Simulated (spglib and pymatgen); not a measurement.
The cell below is in an arbitrary setting: basis, origin, orientation and order of atoms are not standard.

```yaml
crystal:
  lattice:
    - [1.25550, -4.02364, -1.63065]
    - [2.48800, -4.89201, 1.46101]
    - [-0.37276, -8.38712, 1.61978]
  atoms:
    - { symbol: Be, position: [0.08834, 0.13386, 0.39446] }
    - { symbol: Be, position: [0.75500, 0.46719, 0.06113] }
    - { symbol: Be, position: [0.42167, 0.80052, 0.22779] }
    - { symbol: Be, position: [0.42167, 0.30052, 0.72779] }
    - { symbol: Be, position: [0.92167, 0.80052, 0.22779] }
    - { symbol: Hf, position: [0.42167, 0.80052, 0.72779] }
```

**Question.** Find the space group, the conventional cell and the occupied Wyckoff positions.

**Answer.** Hexagonal, point group 6/mmm, Pearson symbol hP6; the primitive cell holds 6 atoms. Sites, in one of the equivalent choices of origin:

Space group P6/mmm (No. 191); a = 4.5194 Å, b = 4.5194 Å, c = 3.4397 Å, α = 90.00°, β = 90.00°, γ = 120.00°

```
atom  site  symmetry       x       y       z
----  ----  --------  ------  ------  ------
Hf      1a     6/mmm  0.0000  0.0000  0.0000
Be      2c      -6m2  0.3333  0.6667  0.0000
Be      3g       mmm  0.5000  0.5000  0.5000
```

The structure is the DFT-relaxed one (GGA, GGA+U or r2SCAN) of Materials Project entry mp-2025. Analysis: spglib and pymatgen, 0.01 Å.
